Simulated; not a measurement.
Defect migration in Rb3CuO2 (P2_1/c): Rb vacancy, charge state -1. These are PBE, PAW (plane waves to 420 eV) values and carry that method's errors.

48-site cell at the relaxed PBE lattice, the Γ point alone, smearing 0.01 eV, spin-restricted, no finite-size correction. Energies are static. The charge state is imposed; whether it is stable for some Fermi level was not computed. Forms of the defect that were not tried may lie lower.

Image 2 of the converged band (a nearby Rb atom hops onto the vacant site), 0.33 eV above the start, with the true forces in eV/Å:

```xyz
47
Lattice="13.649 0.000 -0.018 0.000 9.822 0.000 -3.579 0.000 8.900" Properties=species:S:1:pos:R:3:forces:R:3 pbc="T T T"
Rb     6.888     9.525     4.532   -0.0188    0.0047   -0.0020
Rb     3.434     0.342     4.504   -0.0479   -0.0069    0.0024
Rb    10.658     0.248     4.395    0.0263   -0.0196   -0.0001
Rb     1.568     4.583     8.858   -0.0036    0.0021   -0.0017
Rb     8.364     4.612     8.829   -0.0009   -0.0003   -0.0002
Rb     1.690     5.290     0.035   -0.0017   -0.0155    0.0088
Rb     8.443     5.341     0.023   -0.0030    0.0047   -0.0064
Rb    -0.506     5.247     5.611    0.0014    0.0001    0.0066
Rb     6.363     5.249     5.558    0.0002    0.0000   -0.0002
Rb     3.713     4.724     3.323   -0.0081   -0.0044    0.0010
Rb    10.448     4.667     3.339    0.0004    0.0003    0.0045
Rb     1.771     0.277     7.647   -0.0079   -0.0002    0.0056
Rb     8.896     0.324     7.892   -0.0357    0.0046   -0.0232
Rb     0.932     9.453     2.184    0.0816   -0.0199   -0.2505
Rb     8.047     9.580     1.119    0.0075    0.0025   -0.0029
Rb     4.435     7.840     1.610    0.0278   -0.0186    0.0012
Rb    11.239     7.785     1.623   -0.0031   -0.0015    0.0080
Rb    -1.256     1.951     7.269   -0.0007    0.0054   -0.0002
Rb     5.599     2.072     7.248   -0.0066    0.0016   -0.0063
Rb     0.493     2.906     2.832   -0.0190   -0.0215    0.0332
Rb     7.337     2.895     2.807   -0.0001   -0.0005    0.0011
Rb     2.655     6.951     6.107   -0.0036   -0.0033    0.0131
Rb     9.536     7.003     6.121   -0.0029    0.0018    0.0038
Cu    -1.019     8.089     7.407    0.0227   -0.0233    0.0324
Cu     5.795     8.134     7.355   -0.0017   -0.0025    0.0015
Cu     4.191     1.781     1.580   -0.0017   -0.0087    0.0064
Cu    10.863     1.853     1.476    0.0016    0.0046    0.0009
Cu     2.529     3.225     5.983    0.0140    0.0169    0.0108
Cu     9.293     3.163     6.000    0.0130    0.0053    0.0007
Cu     0.770     6.416     2.920    0.0211    0.0155    0.0117
Cu     7.635     6.698     2.889    0.0028    0.0023    0.0035
O      2.285     7.320     3.344   -0.0066    0.0240   -0.0059
O      8.940     7.874     3.353    0.0200    0.0152    0.0095
O      1.250     2.056     5.484   -0.0098    0.0362    0.0443
O      8.014     1.975     5.546   -0.0117   -0.0011   -0.0027
O      2.968     3.013     1.049   -0.0031   -0.0065    0.0106
O      9.646     3.116     1.028    0.0116   -0.0186    0.0086
O      0.296     6.877     7.821   -0.0355    0.0249    0.0075
O      7.097     6.933     7.758    0.0060    0.0024    0.0104
O      3.862     4.362     6.462    0.0008    0.0029   -0.0004
O     10.609     4.328     6.455   -0.0047    0.0024    0.0041
O     -0.717     5.495     2.457   -0.0159   -0.0105    0.0040
O      6.316     5.552     2.420   -0.0040   -0.0078    0.0065
O     -2.391     9.176     6.997   -0.0151    0.0001    0.0470
O      4.420     9.259     6.989   -0.0072    0.0051   -0.0086
O      5.499     0.645     2.129    0.0034   -0.0021    0.0050
O     12.157     0.667     1.888    0.0186    0.0078   -0.0033
```
